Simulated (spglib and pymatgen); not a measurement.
Total pair distribution g(r) of the ideal crystal, all pairs weighted alike, broadened by a Gaussian of σ = 0.08 Å:

(r (Å), g(r)): (2.0, 0.00); (2.1, 0.02); (2.2, 0.45); (2.3, 2.23); (2.4, 2.34); (2.5, 0.51); (2.6, 0.02); (2.7, 0.00); (2.8, 0.01); (2.9, 0.29); (3.0, 3.00); (3.1, 6.41); (3.2, 2.88); (3.3, 0.27); (3.4, 0.01); (3.5, 0.00); (3.6, 0.00); (3.7, 0.00); (3.8, 0.02); (3.9, 0.47); (4.0, 2.54); (4.1, 3.35); (4.2, 1.03); (4.3, 0.07); (4.4, 0.01); (4.5, 0.17); (4.6, 1.22); (4.7, 2.00); (4.8, 0.76); (4.9, 0.11); (5.0, 0.67); (5.1, 2.21); (5.2, 1.55); (5.3, 0.23); (5.4, 0.01); (5.5, 0.03); (5.6, 0.63); (5.7, 2.51); (5.8, 2.08); (5.9, 0.36); (6.0, 0.05)

Task: Pick the candidate that matches the pair distribution.
(A) GdCuSi, P-6m2 (No. 187), a = b = 4.0846 Å, c = 4.0333 Å, α = β = 90.00°, γ = 120.00°
(B) CeCuSi, P-6m2 (No. 187), a = b = 4.1036 Å, c = 4.1214 Å, α = β = 90.00°, γ = 120.00°
(C) GdCo9Si4, I4/mcm (No. 140), a = b = 7.7104 Å, c = 11.4480 Å, α = β = γ = 90.00°
(D) CaCuSi, P-6m2 (No. 187), a = b = 4.1218 Å, c = 4.0810 Å, α = β = 90.00°, γ = 120.00°

Result: A, GdCuSi, P-6m2 (No. 187), a = b = 4.0846 Å, c = 4.0333 Å, α = β = 90.00°, γ = 120.00°

Other candidates: CaCuSi, DFT-relaxed, Materials Project mp-1227246; GdCo9Si4, DFT-relaxed, Materials Project mp-1193590; CeCuSi, DFT-relaxed, Materials Project mp-1226620.

Structure: Materials Project mp-1224712, relaxed with DFT. Analysis: spglib and pymatgen, 0.01 Å.
